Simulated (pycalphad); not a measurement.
An equivalent pycalphad script:

```python
from pycalphad import Database, equilibrium, calculate, variables as v
import numpy as np
db = Database('COST507.tdb')
comps = ['ZN', 'CU', 'VA']
phases = ['BCC_B2', 'CUZN_GAMMA', 'FCC_A1', 'HCP_A3', 'HCP_ZN', 'LIQUID']
eq = equilibrium(db, comps, phases, {v.X('CU'): 0.172, v.T: np.arange(850, 299, -25), v.P: 101325, v.N: 1}, output=['HM', 'SM'])
```

All values are pycalphad results on the COST 507 light-alloy database (1999) (1 atm), not direct measurements. The data set is of 1999 and partly superseded. Amounts are mole fractions of atoms. Kinetics are ignored, which matters at the lower temperatures.

Results at three of the temperatures:

```
T = 700.00 K, P = 101325 Pa, N = 1 mol of atoms
G = -40618 J/mol, H = 5971 J/mol, S = 66.56 J/(mol K)  (SER reference)
chemical potentials (J/mol): Zn -35734, Cu -64134
phase             fraction      x(Zn)      x(Cu)
HCP_A3              1.0000     0.8280     0.1720
```

```
T = 350.00 K, P = 101325 Pa, N = 1 mol of atoms
G = -20320 J/mol, H = -3628 J/mol, S = 47.69 J/(mol K)  (SER reference)
chemical potentials (J/mol): Zn -15290, Cu -44536
phase             fraction      x(Zn)      x(Cu)
HCP_A3              1.0000     0.8280     0.1720
```

```
T = 300.00 K, P = 101325 Pa, N = 1 mol of atoms
G = -18031 J/mol, H = -4902 J/mol, S = 43.77 J/(mol K)  (SER reference)
chemical potentials (J/mol): Zn -12984, Cu -42328
phase             fraction      x(Zn)      x(Cu)
HCP_A3              1.0000     0.8280     0.1720
```

Changes of the phase set, refined by bisection:

| T (°C) | phases above | phases below |
|---|---|---|
| 531.2 | HCP_A3 + LIQUID | HCP_A3 |

HCP_A3 is hcp. In Cu-Zn the hcp model also describes the ε phase near CuZn₄.
